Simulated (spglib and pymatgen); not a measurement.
```cif
data_C4I4Y4
_chemical_formula_sum 'Y4 C4 I4'
_space_group_name_H-M_alt 'C2/m'
_space_group_IT_number 12
_space_group_name_Hall '-C 2y'
_cell_length_a 7.27869
_cell_length_b 3.91311
_cell_length_c 10.73016
_cell_angle_alpha 90.000
_cell_angle_beta 93.668
_cell_angle_gamma 90.000
loop_
_space_group_symop_operation_xyz
  'x, y, z'
  '-x, -y, -z'
  '-x, y, -z'
  'x, -y, z'
  'x+1/2, y+1/2, z'
  '-x+1/2, -y+1/2, -z'
  '-x+1/2, y+1/2, -z'
  'x+1/2, -y+1/2, z'
loop_
_atom_site_label
_atom_site_type_symbol
_atom_site_symmetry_multiplicity
_atom_site_Wyckoff_symbol
_atom_site_fract_x
_atom_site_fract_y
_atom_site_fract_z
_atom_site_occupancy
Y1 Y 4 i 0.14563 0.00000 0.12844 1
C1 C 4 i 0.42378 0.00000 0.03068 1
I1 I 4 i 0.17494 0.00000 0.67560 1
```

**Question.** Describe the stacking of atomic layers parallel to (001) and the surface mesh of an ideal cut.

**Answer.** Surface mesh 3.913 Å × 4.132 Å, angle 118.3°, area 14.24 Å². The stacking repeats (up to a lateral shift) every 10.708 Å. Layers (atoms within 0.1 Å grouped), per mesh:

```
layer  height (Å)  atoms  gap to next (Å)
-----  ----------  -----  ---------------
1            0.00      I             2.10
2            2.10      Y             1.05
3            3.15      C             0.66
4            3.80      C             1.05
5            4.85      Y             2.10
6            6.95      I             3.76
```

The structure is the DFT-relaxed one (GGA, GGA+U or r2SCAN) of Materials Project entry mp-23062. (spglib and pymatgen; tolerance 0.01 Å.)
